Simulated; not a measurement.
## What Ba3PN in P4mm, a phase reached by a soft mode distorts into

Wanted: the energy along a soft mode of Ba3PN in P4mm, a phase reached by a soft mode and the structure at the end.

Main program and level: unnamed code; DFT PBEsol, scalar-relativistic, plane waves, PAW; PAW set soft_1.

Most raw output is cut from this account.

The structure was built from a prototype and need not be the compound's stable phase.

## (1) The starting structure

It takes space group P4mm (No. 99, tetragonal). Conventional cell: a = 5.147 Å, b = 5.147 Å, c = 5.759 Å, α = 90.00°, β = 90.00°, γ = 90.00°. P has 8 Ba at 3.36 to 3.69 Å nearest. N has 5 Ba at 2.41 to 2.64 Å nearest. Nearest to Ba lie 2 N at 2.64 Å and 2 P at 3.36 Å. Ba has 2 N at 2.41 to 3.34 Å and 4 P at 3.69 Å nearest. Farther neighbours and most contacts between anions are not listed.

## (2) Zone-centre response

This phase was reached earlier by freezing in an unstable mode of a structure of higher symmetry and relaxing. Its zone-centre modes can show that it is still unstable.

File input.yaml:

```yaml
crystal:
  lattice:
    - [5.1466133557, 0.0, 0.0]
    - [0.0, 5.1466133557, 0.0]
    - [0.0, 0.0, 5.7589500554]
  atoms:
    - { symbol: P, position: [0.0, 0.0, 0.0830173842] }
    - { symbol: "N", position: [0.5, 0.5, 0.5604807848] }
    - { symbol: Ba, position: [0.5, 0.0, 0.4578212293] }
    - { symbol: Ba, position: [0.5, 0.5, 0.9797559313] }
    - { symbol: Ba, position: [0.0, 0.5, 0.4578212293] }
kpoints:
  mp_grid: { grid: [6, 6, 4] }
hamiltonian:
  xc: pbesol
  pseudopotentials: { kind: paw, paw: { folder: soft_1 }, xc_functional: pbe }
scf:
  occupations: { method: fixed }
output:
  eigenvalues: true
phonons:
  method: dfpt
  dielectric: true
  rigid_motions: translations
```

Command:

```
$ dft run input.yaml --threads 4 --pin off --max-ram 16384MiB --backend cpu --events-out ev --progress --plain --runs-dir out
```

Run time: 1.9 min. Hardware: 4 threads of Arm Neoverse V2, shared host; peak memory 1.7 GiB; 7.1 min of CPU time.

Numbers from this step:

```yaml
gap_on_the_k_mesh: 0.6642 eV
volume_per_atom: 30.51 Å³
sum_rule_residual_before_enforcement: 6.84e-5 eV/Å²
miss_of_the_charge_sum_rule: 0.002462 e
estimated_error_of_the_dielectric_tensor: 0.04152
estimated_error_of_the_born_charges: 0.02328 e
point_group: 4mm
highest_optical_mode_at_the_zone_centre_no_lo_to_term: 361.1 cm⁻¹
lowest_optical_zone_centre_mode: -45.63 cm⁻¹
mean_high_frequency_dielectric_constant: 9.256
largest_born_charge_third_of_the_trace: -4.235 e
top_of_the_zone_centre_spectrum_with_the_field: 428.3 cm⁻¹
```

Patterns of degenerate modes are one choice out of their space. Modes at Γ, with each element's share of the kinetic energy (negative means imaginary):

| mode | frequency (cm⁻¹) | symmetry | P % | N % | Ba % |
| --- | --- | --- | --- | --- | --- |
| 1 | -45.6 | E | 9 | 13 | 79 |
| 2 | -45.6 | E | 9 | 13 | 79 |
| 3 | 0.0 | acoustic | 7 | 3 | 90 |
| 4 | 0.0 | acoustic | 7 | 3 | 90 |
| 5 | 0.0 | acoustic | 7 | 3 | 90 |
| 6 | 50.0 | B1 | 0 | 0 | 100 |
| 7 | 77.5 | E | 1 | 22 | 77 |
| 8 | 77.5 | E | 1 | 22 | 77 |
| 9 | 109.8 | E | 83 | 0 | 17 |
| 10 | 109.8 | E | 83 | 0 | 17 |
| 11 | 124.1 | A1 | 39 | 2 | 59 |
| 12 | 138.0 | A1 | 54 | 0 | 46 |
| 13 | 173.2 | E | 1 | 62 | 37 |
| 14 | 173.2 | E | 1 | 62 | 37 |
| 15 | 361.1 | A1 | 1 | 95 | 5 |

Displacements in mode 2 (-45.6 cm⁻¹), the largest set to 1:
```
P1   0.00  0.55  0.00
N2  -0.01 -1.00  0.00
Ba3  0.00 -0.15  0.00
Ba4  0.00 -0.49  0.00
Ba5  0.00  0.61  0.00
```

Displacements in mode 14 (173.2 cm⁻¹), the largest set to 1:
```
P1  -0.01  0.09  0.00
N2  -0.11  1.00  0.00
Ba3 -0.01 -0.23  0.00
Ba4  0.00  0.01  0.00
Ba5  0.02  0.10  0.00
```

Before it was imposed, the acoustic sum rule was missed by 6.8e-5 eV/Å² and the charge sum rule by 0.0025 e. Small misses are needed for a sound result but don't prove that mesh and cutoff are converged. The lowest optical mode is imaginary, 45.6i cm⁻¹, so the energy falls along it.

The log warns of the k mesh: “the force constants stand on the 6×6×4 k-mesh, whose period is 9.86 times the interband length at k = (0.0000, 0.0000, 0.0000), direct gap 0.813 eV, under 14: take them and everything formed from them as unconverged”.

## (3) The mode frozen in, largest atomic shift 0 Å

The mode followed lies at Γ with frequency 45.6i cm⁻¹ and is 2-fold degenerate, the softest among the wavevectors solved. At small amplitude the distorted cell has space group no. 8 by a symmetry search on the positions. The undistorted cell that holds it gives the zero of energy on the same k mesh.

input.yaml: that of step 2 with these lines changed.

```diff
@@ -17,8 +17,6 @@
 scf:
-  occupations: { method: fixed }
+  occupations: { method: gaussian, width: 0.02 }
 output:
+  forces: true
+  stress: true
   eigenvalues: true
-phonons:
-  method: dfpt
-  dielectric: true
-  rigid_motions: translations
```

Wall time 2.7 s (4 threads); peak memory 0.42 GiB.

This step gave:

| Property | Result |
| --- | --- |
| pressure | 3.44e-4 GPa |
| energy from the undistorted cell | 0 meV/atom |

At this level the gap is 0.66 eV on the k-mesh of the self-consistent run, which can miss the band edges.

## (4) The mode frozen in, largest atomic shift 0.14 Å

The atoms are moved along the unstable eigenvector, the largest shift by 0.14 Å, with the cell fixed.

input.yaml, the sections that differ from step 3:

```yaml
crystal:
  lattice:
    - [5.1466133557, 0.0, 0.0]
    - [0.0, 5.1466133557, 0.0]
    - [0.0, 0.0, 5.7589500554]
  atoms:
    - { symbol: P, position: [0.0106590006, 0.0106590006, 0.0830173842] }
    - { symbol: "N", position: [0.4807650308, 0.4807650308, 0.5604807848] }
    - { symbol: Ba, position: [0.5117921154, -0.0028245321, 0.4578212293] }
    - { symbol: Ba, position: [0.4905902231, 0.4905902231, 0.9797559313] }
    - { symbol: Ba, position: [-0.0028245321, 0.5117921154, 0.4578212293] }
# kpoints, hamiltonian, scf, output: as in step 3
```

Wall time 4.2 s (4 threads); peak memory 0.47 GiB.

This step gave:

| Item | Value |
| --- | --- |
| pressure | -0.1073 GPa |
| gap on the k-mesh | 0.7382 eV |
| energy from the undistorted cell | -0.622 meV/atom |

The energy, extrapolated to zero smearing, is -0.62 meV/atom against the undistorted cell.

The run ends at a pressure of -0.11 GPa, with forces up to 0.089 eV/Å.

## (5) Energy along the mode, all amplitudes (two of the runs are shown above)

An imaginary frequency means negative curvature, so the energy should fall and then rise again as anharmonic terms take over.

Numbers from this step:

```
depth at the lowest point sampled  : 0.622 meV/atom
largest atomic shift at that point : 0.14 Å
```

Energy from the parent against largest atomic shift:

| largest atomic shift (Å) | energy from the parent (meV/atom) |
| --- | --- |
| 0.000 | 0 |
| 0.040 | -0.128 |
| 0.080 | -0.419 |
| 0.140 | -0.622 |
| 0.220 | 1.16 |
| 0.320 | 9.86 |

Displacement at unit largest shift by atom:

| atom | x (Å) | y (Å) | z (Å) | size |
| --- | --- | --- | --- | --- |
| P1 | 0.392 | 0.392 | 0.000 | 0.554 |
| N2 | -0.707 | -0.707 | 0.000 | 1.000 |
| Ba3 | 0.433 | -0.104 | 0.000 | 0.445 |
| Ba4 | -0.346 | -0.346 | 0.000 | 0.489 |
| Ba5 | -0.104 | 0.433 | 0.000 | 0.445 |

The lowest of the steps tried is at 0.14 Å, 0.622 meV/atom below the parent; the bottom of the well need not coincide with a step.

## (6) Relaxing from the distorted cell

Starting from the lowest point found, all atoms and the cell are let go, so that strain and other modes of the same symmetry can join in.

input.yaml: that of step 4 with these lines changed.

```diff
@@ -17,3 +17,3 @@
 scf:
-  occupations: { method: gaussian, width: 0.02 }
+  occupations: { method: fixed }
 output:
@@ -22 +22,10 @@
   eigenvalues: true
+  write_density: true
+  write_potential: true
+  elf: true
+  volumetric_format: npy
+relax:
+  adjacent_minimum: "off"
+  f_tol: 0.002
+  max_steps: 120
+  cell: { stress_tol: 0.03 }
```

Elapsed: 45 s, on 4 threads; peak memory 0.54 GiB; 3 min of CPU time.

Step by step:

| step | energy less that of the first step (eV) | largest force component (eV/Å) | pressure (GPa) | volume (Å³) |
| --- | --- | --- | --- | --- |
| 1 | 0.0000 | 0.0669 | -0.11 | 152.54 |
| 2 | -0.0042 | 0.1178 | 0.19 | 151.70 |
| 3 | -0.0073 | 0.0891 | -0.04 | 151.60 |
| 4 | -0.0083 | 0.0332 | -0.05 | 151.85 |
| 5 | -0.0089 | 0.0303 | -0.07 | 151.54 |
| 6 | -0.0096 | 0.0144 | 0.00 | 151.17 |
| 7 | -0.0099 | 0.0118 | 0.00 | 150.95 |
| 8 | -0.0099 | 0.0041 | -0.01 | 150.94 |
| 9 | -0.0099 | 0.0013 | 0.00 | 150.91 |
| 10* | -0.0095 | 0.0014 | 0.00 | 150.91 |

Relaxation steps marked * repeat the geometry before them on a plane-wave basis chosen anew for their cell, so energy and pressure can jump there.

Forces are held to the 2 operations that the run works with; a distortion that breaks them can't arise in this run.

| cell as run | before | after | change |
| --- | --- | --- | --- |
| a (Å) | 5.147 | 5.150 | +0.1 % |
| b (Å) | 5.147 | 5.150 | +0.1 % |
| c (Å) | 5.759 | 5.693 | -1.1 % |
| α (°) | 90.00 | 91.21 | +1.3 % |
| β (°) | 90.00 | 91.21 | +1.3 % |
| γ (°) | 90.00 | 89.83 | -0.2 % |
| volume (Å³/atom) | 30.51 | 30.18 | -1.1 % |

The atoms that moved most (Å, as changes of fractional coordinates times the final cell):

| atom | dx | dy | dz | length |
| --- | --- | --- | --- | --- |
| Ba4 | -0.038 | -0.038 | 0.018 | 0.056 |
| Ba3 | 0.052 | 0.005 | 0.019 | 0.056 |
| Ba5 | 0.005 | 0.052 | 0.019 | 0.056 |
| P1 | -0.020 | -0.020 | -0.028 | 0.040 |
| N2 | 0.001 | 0.001 | -0.028 | 0.028 |

The relaxed structure:

```cif
data_structure
_symmetry_space_group_name_H-M 'P 1'
_symmetry_Int_Tables_number 1
_cell_length_a 5.1496
_cell_length_b 5.1496
_cell_length_c 5.6933
_cell_angle_alpha 91.213
_cell_angle_beta 91.213
_cell_angle_gamma 89.830
_cell_volume 150.91
loop_
_atom_site_label
_atom_site_type_symbol
_atom_site_fract_x
_atom_site_fract_y
_atom_site_fract_z
_atom_site_occupancy
P1 P 0.00669 0.00669 0.07800 1
N2 N 0.48093 0.48093 0.55550 1
Ba3 Ba 0.52196 0.99809 0.46127 1
Ba4 Ba 0.48331 0.48331 0.98286 1
Ba5 Ba 0.99809 0.52196 0.46127 1
```

Numbers from this step:

```
pressure          : 0.001866 GPa
gap on the k-mesh : 0.6760 eV
volume per atom   : 30.18 Å³
```

Valence density in the ac plane at fractional y = 0.007, with atoms of P and Ba within 0.2 Å of it. It is the smooth field of the valence electrons, not physical close to the nuclei.

Ten even steps from '0' (0.0 e/Å³) to '9' (1.3 e/Å³), each cell a mean:
```
43210000000134
21100000000012
00000000000000
00000000000000
00000012110000
00001368741000
00002798983000
00003974694100
00003885794100
00002699962000
21101245421112
43210011100124
34420000001244
03420000001242
24410000001243
```
Columns run along a (5.1 Å), rows up along c (5.7 Å). Atoms in or near the plane, at fractional coordinates: P at (0.01, 0.08), Ba at (0.52, 0.46).

Electrostatic potential energy in the ac plane at fractional y = 0.007, with atoms of P and Ba within 0.2 Å of it. With pseudopotentials it is smooth inside the atoms' cores, unlike the true potential.

Ten even steps from '_' (-48 eV) to '@' (12 eV), each cell a mean:
```
++**%%@@@@@@@@@@@@@@@@@@%%**
@@@@@@@@@@@@@@@@@@@@@@@@@@@@
@@@@@@@@@@@@@@@@@@@@@@@@@@@@
@@@@@@@@@@@@@@@@@@@@@@@@@@@@
@@@@@@@@@@%%%%%%%%%%@@@@@@@@
@@@@@@@@%%##++==++##%%@@@@@@
@@@@@@@@%%++..__..==##%%@@@@
@@@@@@%%##--______::**%%@@@@
@@@@@@@@##--______--##%%@@@@
@@@@@@@@%%++::..::++%%@@@@@@
@@@@@@@@@@%%******%%@@@@@@@@
++##%%@@@@@@%%%%%%@@@@@@%%**
..--##@@@@@@@@@@@@@@@@@@**::
....++@@@@@@@@@@@@@@@@%%==..
..::##@@@@@@@@@@@@@@@@@@++..
```
Columns run along a (5.1 Å; values clipped at the 3rd and 97th percentile), rows up along c (5.7 Å). Atoms in or near the plane, at fractional coordinates: P at (0.01, 0.08), Ba at (0.52, 0.46).

ELF in the ac plane at fractional y = 0.007, with atoms of P and Ba within 0.2 Å of it. It is the smooth field of the valence electrons, not physical close to the nuclei.

Values, 15 rows by 14 columns, each cell a mean:
```
0.78 0.83 0.84 0.77 0.62 0.36 0.13 0.09 0.19 0.46 0.68 0.80 0.84 0.81
0.82 0.81 0.76 0.66 0.46 0.21 0.07 0.05 0.11 0.29 0.53 0.70 0.78 0.81
0.70 0.68 0.59 0.42 0.20 0.07 0.03 0.03 0.04 0.09 0.24 0.46 0.62 0.69
0.48 0.43 0.30 0.14 0.06 0.05 0.10 0.14 0.11 0.07 0.07 0.15 0.32 0.45
0.21 0.17 0.10 0.05 0.11 0.33 0.56 0.64 0.59 0.39 0.15 0.06 0.10 0.18
0.09 0.07 0.04 0.09 0.40 0.75 0.85 0.86 0.85 0.78 0.50 0.14 0.05 0.07
0.09 0.07 0.05 0.20 0.66 0.86 0.72 0.45 0.64 0.85 0.72 0.28 0.05 0.06
0.23 0.16 0.08 0.24 0.72 0.84 0.30 0.02 0.20 0.78 0.76 0.31 0.08 0.15
0.49 0.38 0.16 0.20 0.64 0.82 0.39 0.08 0.32 0.78 0.66 0.23 0.15 0.36
0.70 0.63 0.36 0.17 0.41 0.77 0.79 0.67 0.77 0.75 0.42 0.18 0.36 0.63
0.80 0.78 0.63 0.31 0.19 0.46 0.72 0.78 0.70 0.44 0.20 0.33 0.65 0.78
0.77 0.81 0.79 0.60 0.26 0.14 0.25 0.33 0.24 0.15 0.29 0.64 0.81 0.80
0.24 0.57 0.82 0.78 0.53 0.20 0.07 0.05 0.08 0.24 0.58 0.80 0.80 0.47
0.01 0.29 0.80 0.82 0.69 0.38 0.12 0.06 0.16 0.46 0.73 0.84 0.73 0.13
0.16 0.54 0.83 0.82 0.70 0.43 0.15 0.09 0.22 0.52 0.74 0.83 0.79 0.37
```
Columns run along a (5.1 Å), rows up along c (5.7 Å). Atoms in or near the plane, at fractional coordinates: P at (0.01, 0.08), Ba at (0.52, 0.46).

The distorted start has space group Cm; the relaxation ends in Cm.

## (7) The new phase in its own primitive cell

The relaxed structure is symmetrised, reduced to its primitive cell and relaxed tightly, as its phonons need.

input.yaml, the sections that differ from step 6:

```yaml
crystal:
  lattice:
    - [3.6467229793, -3.6359386845, 0.0]
    - [3.6467229793, 3.6359386845, 0.0]
    - [-0.1701979313, 0.0, 5.6907196199]
  atoms:
    - { symbol: P, position: [0.0066911391, 0.0066911391, 0.0779988091] }
    - { symbol: "N", position: [0.4809278487, 0.4809278487, 0.5554970506] }
    - { symbol: Ba, position: [0.5219589857, 0.9980910873, 0.4612715687] }
    - { symbol: Ba, position: [0.483312777, 0.483312777, 0.9828575618] }
    - { symbol: Ba, position: [0.9980910873, 0.5219589857, 0.4612715687] }
output:
  forces: true
  stress: true
  eigenvalues: true
relax:
  adjacent_minimum: "off"
  f_tol: 0.001
  max_steps: 60
  cell: { stress_tol: 0.01 }
# kpoints, hamiltonian, scf: as in step 6
```

The job ended after 28 s (4 threads; peak memory 0.51 GiB; 1.8 min of CPU time).

Little changed from the start: no atom moved by 0.005 Å and no cell edge by 0.1 %.

This step gave:

```
pressure           : 0.001356 GPa
gap on the k-mesh  : 0.6748 eV
direct gap on mesh : 0.8389 eV
```

The largest force component left is 0.67 meV/Å and the pressure is 0.001 GPa, within the tolerances set. The cell now holds 30.18 Å³/atom.

## (8) Modes of the new phase

A relaxed structure may still be a saddle point, so its zone-centre modes are computed. The response to a homogeneous field gives the Born charges and the dielectric tensor.

input.yaml, the sections that differ from step 7:

```yaml
crystal:
  lattice:
    - [3.6459879511, -3.636222845, -0.0023088662]
    - [3.6459879511, 3.636222845, -0.0023088662]
    - [-0.1737666174, 0.0, 5.6910626365]
  atoms:
    - { symbol: P, position: [0.0062697672, 0.0062697672, 0.0779726753] }
    - { symbol: "N", position: [0.4808820676, 0.4808820676, 0.5555395278] }
    - { symbol: Ba, position: [0.5220386941, 0.9981700324, 0.4612512169] }
    - { symbol: Ba, position: [0.4836212764, 0.4836212764, 0.982881922] }
    - { symbol: Ba, position: [0.9981700324, 0.5220386941, 0.4612512169] }
output:
  eigenvalues: true
phonons:
  method: dfpt
  dielectric: true
  rigid_motions: translations
# kpoints, hamiltonian, scf: as in step 7
# relax: removed
```

Run time: 2.8 min. Hardware: 4 threads; peak memory 1.8 GiB; 11 min of CPU time.

Numbers from this step:

```yaml
sum_rule_residual_before_enforcement: 4.50e-5 eV/Å²
miss_of_the_charge_sum_rule: 0.01201 e
estimated_error_of_the_dielectric_tensor: 0.05463
estimated_error_of_the_born_charges: 0.04325 e
point_group: m
highest_optical_mode_at_the_zone_centre_no_lo_to_term: 347.0 cm⁻¹
lowest_optical_zone_centre_mode: -29.07 cm⁻¹
mean_high_frequency_dielectric_constant: 9.395
largest_born_charge_third_of_the_trace: -4.168 e
top_of_the_zone_centre_spectrum_with_the_field: 413.5 cm⁻¹
```

Patterns of degenerate modes are one choice out of their space. Modes at Γ, with each element's share of the kinetic energy (negative means imaginary):

| mode | frequency (cm⁻¹) | symmetry | P % | N % | Ba % |
| --- | --- | --- | --- | --- | --- |
| 1 | -29.1 | A'' | 2 | 2 | 96 |
| 2 | 0.0 | acoustic | 7 | 3 | 90 |
| 3 | 0.0 | acoustic | 7 | 3 | 90 |
| 4 | 0.0 | acoustic | 7 | 3 | 90 |
| 5 | 39.1 | A' | 3 | 0 | 97 |
| 6 | 50.8 | A'' | 5 | 1 | 94 |
| 7 | 99.6 | A' | 75 | 0 | 24 |
| 8 | 100.6 | A'' | 6 | 9 | 85 |
| 9 | 107.4 | A'' | 80 | 0 | 20 |
| 10 | 112.8 | A' | 8 | 8 | 84 |
| 11 | 128.1 | A' | 45 | 1 | 53 |
| 12 | 135.6 | A' | 55 | 1 | 44 |
| 13 | 218.0 | A' | 0 | 88 | 12 |
| 14 | 224.5 | A'' | 0 | 85 | 14 |
| 15 | 347.0 | A' | 1 | 95 | 5 |

Optical modes at the zone centre, without and with the macroscopic field of the longitudinal modes; each column is sorted by frequency, so a row need not hold one and the same mode. Modes with and without the field, by row:

| rank among optical modes | no field (cm⁻¹) | q along (1, 0, 0) (cm⁻¹) | q along (0, 1, 0) (cm⁻¹) | q along (0, 0, 1) (cm⁻¹) |
| --- | --- | --- | --- | --- |
| 1 | -29.1 | -29.1 | -29 | -29.1 |
| 2 | 39.1 | 42.1 | 39.1 | 39.4 |
| 3 | 50.8 | 50.8 | 56.9 | 50.8 |
| 4 | 99.6 | 100.6 | 99.6 | 100.6 |
| 5 | 100.6 | 107.4 | 100.7 | 106.7 |
| 6 | 107.4 | 111.7 | 112.8 | 107.4 |
| 7 | 112.8 | 114.5 | 128.1 | 112.8 |
| 8 | 128.1 | 135.2 | 131.7 | 130.7 |
| 9 | 135.6 | 141.4 | 135.6 | 164.3 |
| 10 | 218 | 224.5 | 218 | 220.1 |
| 11 | 224.5 | 314.2 | 325.1 | 224.5 |
| 12 | 347 | 347.8 | 347 | 413.5 |

Born charge (rows field, columns displacement) (e), principal values of the symmetric part by kind of site:

| atom | atoms with these values | low | middle | high | mean |
| --- | --- | --- | --- | --- | --- |
| P1 | 1 | -3.51 | -3.48 | -3.06 | -3.35 |
| N2 | 1 | -4.37 | -4.27 | -3.87 | -4.17 |
| Ba3 | 2 | 1.91 | 2.11 | 3.44 | 2.49 |
| Ba4 | 1 | 2.22 | 2.23 | 3.16 | 2.54 |

In full for Ba3:

```
2.65 0.68 0.14
0.77 2.76 0.04
0.20 0.05 2.06
```

High-frequency dielectric tensor:

```
9.48 0.00 0.07
0.00 9.75 0.00
0.07 0.00 8.95
```

Transverse modes; imaginary modes are left out. Infrared lines, with heights relative to the strongest:

| position (cm⁻¹) | relative intensity |
| --- | --- |
| 39 | 1.9 |
| 51 | 5.0 |
| 100 | 31 |
| 101 | 0.6 |
| 107 | 28 |
| 113 | 0.4 |
| 128 | 19 |
| 136 | 15 |
| 218 | 90 |
| 224 | 100 |
| 347 | 89 |

Before it was imposed, the acoustic sum rule was missed by 4.5e-5 eV/Å² and the charge sum rule by 0.012 e. Small misses are needed for a sound result but don't prove that mesh and cutoff are converged. The lowest optical mode is imaginary, 29.1i cm⁻¹, so the energy falls along it.

The log warns of the k mesh: “the force constants stand on the 6×6×4 k-mesh, whose period is 10.04 times the interband length at k = (0.0000, 0.0000, 0.0000), direct gap 0.839 eV, under 14: take them and everything formed from them as unconverged”.

## (9) What came out

| Quantity | Value |
| --- | --- |
| unstable mode of the parent | q = (0, 0, 0), 46i cm⁻¹ |
| depth at the lowest point sampled | 0.622 meV/atom |
| largest atomic shift at that point | 0.14 Å |
| space group reached (within 0.01 Å) | Cm |
| energy gained over the parent (first relaxation, on the mesh of the frozen mode) | 2.53 meV/atom |
| volume per atom, phase reached | 30.2 Å³ |
| gap on the k-mesh, phase reached | 0.675 eV |
| lowest optical zone-centre mode, phase reached | -29.1 cm⁻¹ |
| highest optical mode at the zone centre (no LO-TO term), phase reached | 347 cm⁻¹ |

Along this mode the structure falls into Cm, 2.53 meV/atom below the parent. At the parent's cell the well is 0.622 meV/atom deep on the steps tried, with its lowest point at a shift of 0.14 Å. Relaxing atoms and cell changes the gain by +1.91 meV/atom against the lowest step (energies at zero smearing). Most of the total comes from this relaxation. The new phase still has an imaginary mode at the zone centre of its cell, so it is a saddle point on the way to a lower structure. How so shallow a well moves with the k mesh was not tested. Of the 2 patterns followed to their end from this parent, this one ends 10.6 meV/atom above the lowest, Pm. Each path keeps the symmetry of its pattern, so a lower phase may lie along a pattern not tried. With the field response the log warns that the k mesh is coarse for the force constants too, so the frequencies may not be converged. Spin-orbit coupling is left out, which can matter for the heavy elements here. The PAW files were made for PBE and serve the other functionals too. The starting cell was built on a prototype and not taken from a measurement, so the phase need not exist.

[Logs are printed without paths, hosts, clocks, repeated set-up lines and the standing remarks that a program may print on its own settings, such as how far it seeks lower states.]

[Hosts, paths, dates, database ids (printed as entryN), source tags and the programs' standing remarks are cut or masked in the printed files.]
